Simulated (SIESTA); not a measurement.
## SIESTA run on ZnCu (P1, 2 atoms in the cell): self-consistent single point

Level of theory: GGA PBEsol, numerical atomic orbitals DZP, PseudoDojo PBEsol standard norm-conserving potentials (rewritten from UPF to PSML) (SIESTA).

This input was run:

```
# files in the folder: Zn.psml Cu.psml (PseudoDojo PBEsol standard)
SystemName  ZnCu
SystemLabel zncu

NumberOfAtoms                2
NumberOfSpecies              2
%block ChemicalSpeciesLabel
  1 30 Zn
  2 29 Cu
%endblock ChemicalSpeciesLabel
LatticeConstant              1.0 Ang
%block LatticeVectors
     1.488040000   -2.121280000    0.000000000
     1.488040000    2.121280000    0.000000000
     0.000000000    0.000000000    4.140750000
%endblock LatticeVectors
AtomicCoordinatesFormat      Ang
%block AtomicCoordinatesAndAtomicSpecies
     1.473219122   -0.018243008    2.173728120  1
     0.014820878    0.018243008   -0.103353120  2
%endblock AtomicCoordinatesAndAtomicSpecies

XC.functional                GGA
XC.authors                   PBEsol
PAO.BasisSize                DZP
PAO.EnergyShift              0.01 Ry
MeshCutoff                   300 Ry
%block kgrid.MonkhorstPack
   11   0   0  0.0
    0  11   0  0.0
    0   0   7  0.0
%endblock kgrid.MonkhorstPack
OccupationFunction           MP
OccupationMPOrder            0
ElectronicTemperature        200.0 meV

MaxSCFIterations             150
SCF.Mixer.Method             Pulay
SCF.Mixer.Weight             0.1
SCF.Mixer.History            6
SCF.DM.Tolerance             1.0E-05
Diag.ParallelOverK           true
WriteForces                  true
```

Log, with long lists cut:

```
reinit: Reading from file input.fdf

reinit: System Name: ZnCu
reinit: System Label: zncu

coor:   Atomic-coordinates input format  =     Cartesian coordinates
coor:                                          (in Angstroms)

siesta: Atomic coordinates (Bohr) and species
siesta:      2.78398  -0.03447   4.10775  1        1
siesta:      0.02801   0.03447  -0.19531  2        2

siesta: System type = bulk

initatomlists: Number of atoms, orbitals, and projectors:      2    38    36

siesta: ******************** Simulation parameters ****************************
redata: Spin configuration                          = none
redata: Time-Reversal Symmetry                      = T
redata: Number of Atomic Species                    =        2
redata: Mesh Cutoff                                 =   300.0000 Ry
redata: Net charge of the system                    =     0.0000 |e|
redata: Min. number of SCF Iter                     =        0
redata: Max. number of SCF Iter                     =      150
redata: SCF convergence failure will abort job
redata: SCF mix quantity                            = Hamiltonian
redata: Mix DM or H after convergence               =   F
redata: Recompute H after scf cycle                 =   F
redata: Mix DM in first SCF step                    =   T
redata: No kicks to SCF
redata: DM Mixing Weight for Kicks                  =     0.5000
redata: Require Harris convergence for SCF          =   F
redata: Harris energy tolerance for SCF             =     0.000100 eV
redata: Require DM convergence for SCF              =   T
redata: DM tolerance for SCF                        =     0.000010
redata: Require EDM convergence for SCF             =   F
redata: EDM tolerance for SCF                       =     0.001000 eV
redata: Require H convergence for SCF               =   T
redata: Hamiltonian tolerance for SCF               =     0.001000 eV
redata: Require (free) Energy convergence for SCF   =   F
redata: (free) Energy tolerance for SCF             =     0.000100 eV
redata: Using DFT-D3 dispersion                     =   F
redata: Using Saved Data (generic)                  =   F
redata: Method of Calculation                       = Diagonalization
redata: Electronic Temperature                      =  2320.9036 K
redata: Number of TDED substeps                     =        3
redata: Dynamics option                             = Single-point calculation
redata: Save all siesta data in one NC              =   F
redata: ***********************************************************************

%block SCF.Mixers
  Pulay
%endblock SCF.Mixers

%block SCF.Mixer.Pulay
  # Mixing method
  method pulay
  variant stable

  # Mixing options
  weight 0.1000
  weight.linear 0.1000
  history 6
%endblock SCF.Mixer.Pulay

DM_history_depth set to one: no extrapolation allowed by default for geometry relaxation
Size of DM history Fstack: 1
Total number of electrons:    39.000000
Total ionic charge:    39.000000

* ProcessorY, Blocksize:    1  39

* Orbital distribution balance (max,min):    38    38

 Kpoints in:          462 . Kpoints trimmed:          424

siesta: k-grid: Number of k-points = 424
siesta: k-points from Monkhorst-Pack grid
siesta: k-cutoff (effective) =    14.251 Ang
siesta: k-point supercell and displacements
siesta: k-grid:    11     0     0      0.000
siesta: k-grid:     0    11     0      0.000
siesta: k-grid:     0     0     7      0.000

diag: Algorithm                                     = D&C
diag: Parallel over k                               =   F
diag: Use parallel 2D distribution                  =   F
diag: Parallel block-size                           = 39
diag: Parallel distribution                         =     1 x     1
diag: Used triangular part                          = Lower
diag: Absolute tolerance                            =  0.100E-15
diag: Orthogonalization factor                      =  0.100E-05
diag: Memory factor                                 =  1.0000

superc: Internal auxiliary supercell:     7 x     7 x     5  =     245
superc: Number of atoms, orbitals, and projectors:    490   9310   8820

                        Single-point calculation

superc: Internal auxiliary supercell:     7 x     7 x     5  =     245
superc: Number of atoms, orbitals, and projectors:    490   9310   8820

outcell: Unit cell vectors (Ang):
        1.488040   -2.121280    0.000000
        1.488040    2.121280    0.000000
        0.000000    0.000000    4.140750

outcell: Cell vector modules (Ang)   :    2.591156    2.591156    4.140750
outcell: Cell angles (23,13,12) (deg):     90.0000     90.0000    109.9021
outcell: Cell volume (Ang**3)        :     26.1410
new_DM -- step:     1
Initializing Density Matrix...

Attempting to read DM from file... Failed...
DM filled with atomic data:

InitMesh: MESH = 30 x 30 x 48 = 43200
InitMesh: Mesh cutoff (required, used) =   300.000   371.387 Ry

stepf: Methfessel-Paxton step function
       Using Hermite-Gauss polynomials of order  0

        iscf     Eharris(eV)        E_KS(eV)     FreeEng(eV)     dDmax    Ef(eV) dHmax(eV)
   scf:    1   -10766.073745   -10812.761296   -10812.779900  3.875226  3.441021 30.921824
   scf:    2   -10838.987587   -10827.698635   -10827.716053  0.969742  1.874325 18.526875
   scf:    3   -10840.768595   -10835.456594   -10835.466393  0.839430  0.569293 10.519845
   scf:    4   -10837.752968   -10837.057355   -10837.067372  0.466713 -0.084156  2.202562
   scf:    5   -10836.964902   -10837.101993   -10837.111120  0.152085 -0.149715  2.136545
   scf:    6   -10837.026275   -10837.080328   -10837.089605  0.061796 -0.081618  1.813032
   [... 7 lines left out ...]
   scf:   14   -10837.163334   -10837.163333   -10837.172980  0.000037 -0.204092  0.000245
   scf:   15   -10837.163334   -10837.163333   -10837.172980  0.000047 -0.204053  0.000507
   scf:   16   -10837.163334   -10837.163333   -10837.172980  0.000019 -0.204032  0.000130
   scf:   17   -10837.163333   -10837.163333   -10837.172980  0.000016 -0.204121  0.000061
   scf:   18   -10837.163333   -10837.163333   -10837.172980  0.000003 -0.204126  0.000050

SCF Convergence by DM+H criterion
max |DM_out - DM_in|         :     0.0000026899
max |H_out - H_in|      (eV) :     0.0000497084
SCF cycle converged after 18 iterations

Using DM_out to compute the final energy and forces

siesta: E_KS(eV) =           -10837.1633

siesta: E_KS - E_eggbox =    -10837.1633

siesta: Atomic forces (eV/Ang):
     1    0.127063    0.004894   -1.470983
     2   -0.136190   -0.000944    1.467775
   Tot   -0.009127    0.003951   -0.003208
   Max    1.470983
   Res    0.851750    sqrt( Sum f_i^2 / 3N )
   Max    1.470983    constrained

Stress tensor Voigt[x,y,z,yz,xz,xy] (kbar):       80.08      135.93       98.38        3.53        7.07        0.51
(Free)E + p*V (eV/cell)   -10838.8828
Target enthalpy (eV/cell)   -10837.1730

siesta: Program's energy decomposition (eV):
siesta: Ebs     =     -1514.759891
siesta: Eions   =     12834.149471
siesta: Ena     =       489.506743
siesta: Ekin    =      4871.130320
siesta: Enl     =     -2211.630613
siesta: Eso     =         0.000000
siesta: Edftu   =         0.000000
siesta: DEna    =        76.526041
siesta: DUscf   =         5.390008
siesta: DUext   =         0.000000
siesta: Ex      =     -1164.561570
siesta: Ec      =       -69.374791
siesta: Exc     =     -1233.936362
siesta: Eharris =    -10837.163333
siesta: Etot    =    -10837.163333
siesta: FreeEng =    -10837.172980

siesta: Atomic forces (eV/Ang):
siesta:      1    0.127063    0.004894   -1.470983
siesta:      2   -0.136190   -0.000944    1.467775
siesta: ----------------------------------------
siesta:    Tot   -0.009127    0.003951   -0.003208

siesta: Stress tensor (static) (eV/Ang**3):
siesta:     0.049980    0.000317    0.004414
siesta:     0.000317    0.084839    0.002205
siesta:     0.004414    0.002205    0.061406

siesta: Cell volume =         26.140965 Ang**3

siesta: Pressure (static):
siesta:                Solid            Molecule  Units
siesta:          -0.00071238         -0.00027435  Ry/Bohr**3
siesta:          -0.06540814         -0.02518981  eV/Ang**3
siesta:        -104.79538828        -40.35851919  kBar
```

The run converged in 18 iterations.

The starting cell comes from a database of computed structures (which also holds hypothetical and non-ambient phases and stackings), without a prior relaxation at this level. Its atoms were displaced at random from the sites of space group no. 65. Spin polarisation is off. Values carry the incompleteness of an atom-centred basis. With a pressure of about -10 GPa the cell is away from its equilibrium volume at this level. Forces in this geometry exceed 1 eV/Å.

Cost on one core of a shared machine: roughly 40 s.
